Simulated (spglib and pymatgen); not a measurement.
K$_{3}$P structure problem

A powder of K3P is hexagonal.

Simulated powder pattern, Fe Kα, λ = 1.93735 Å (kinematic, ideal powder, no thermal factors, no anomalous dispersion; the 18 strongest lines at most, above 1 %, up to 2θ = 90°):

```
2θ (°)  I/Imax (%)
------  ----------
22.29          6.0
22.74          4.9
32.05           34
39.93          100
41.05           74
46.20          4.5
51.44          7.5
52.09          8.2
58.60           24
62.10          2.6
67.04          3.1
67.59          6.9
70.89          5.4
72.51           15
73.27           24
80.97          3.4
84.59           20
86.14          9.8
```

Problem. What lattice and cell parameters give these lines?

Solution. Centring P, a = 5.6740 Å, b = 5.6740 Å, c = 10.0220 Å, α = 90.00°, β = 90.00°, γ = 120.00°. Lines: 22.29° (0002), 22.74° (1 0 -1 0), 32.05° (1 0 -1 2), 39.93° (1 1 -2 0), 41.05° (1 0 -1 3), 46.20° (1 1 -2 2), 51.44° (1 0 -1 4), 52.09° (2 0 -2 2), 58.60° (2 0 -2 3), 62.10° (1 1 -2 4), 67.04° (2 0 -2 4), 67.59° (2 1 -3 2), 70.89° (0006), 72.51° (3 0 -3 0), 73.27° (2 1 -3 3), 80.97° (2 1 -3 4), 84.59° (1 1 -2 6), 86.14° (2 2 -4 0). The structure behind the pattern has space group P6₃/mmc (No. 194); the lines alone need not fix it.

Structure: Materials Project mp-7897, relaxed with DFT. Worked out with spglib and pymatgen to 0.01 Å.
